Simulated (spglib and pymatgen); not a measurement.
TbCoGe in Pnma

Space group Pnma (No. 62); a = 7.018 Å, b = 4.308 Å, c = 7.053 Å, α = 90.00°, β = 90.00°, γ = 90.00°

```json
[
 {"atom": "Tb", "site": "4c", "symmetry": ".m.", "x": "0.0212", "y": "0.7500", "z": "0.2998"},
 {"atom": "Co", "site": "4c", "symmetry": ".m.", "x": "0.1569", "y": "0.2500", "z": "0.0694"},
 {"atom": "Ge", "site": "4c", "symmetry": ".m.", "x": "0.2999", "y": "0.2500", "z": "0.3971"}
]
```

In the conventional cell, repeated periodically, the Ge atom at (0.2999, 0.2500, 0.3971) of the first cell is removed; no atom relaxes.

Task: Give the symmetry of the changed crystal and its independent sites.

Result: Monoclinic, point group m (order 2, from 8), Pearson symbol mP11. (No energy is implied.) Sites in one of the equivalent settings:

Space group Pm (No. 6); a = 7.018 Å, b = 4.308 Å, c = 7.053 Å, α = 90.00°, β = 90.00°, γ = 90.00°

| atom | site | symmetry | x | y | z |
|---|---|---|---|---|---|
| Tb | 1a | m | 0.9788 | 0.0000 | 0.7002 |
| Tb | 1b | m | 0.0212 | 0.5000 | 0.2998 |
| Tb | 1a | m | 0.4788 | 0.0000 | 0.7998 |
| Tb | 1b | m | 0.5212 | 0.5000 | 0.2002 |
| Co | 1b | m | 0.8431 | 0.5000 | 0.9306 |
| Co | 1a | m | 0.1569 | 0.0000 | 0.0694 |
| Co | 1a | m | 0.6569 | 0.0000 | 0.4306 |
| Co | 1b | m | 0.3431 | 0.5000 | 0.5694 |
| Ge | 1b | m | 0.7001 | 0.5000 | 0.6029 |
| Ge | 1b | m | 0.2001 | 0.5000 | 0.8971 |
| Ge | 1a | m | 0.7999 | 0.0000 | 0.1029 |

Structure: Materials Project mp-21144, relaxed with DFT. (spglib and pymatgen; tolerance 0.01 Å.)
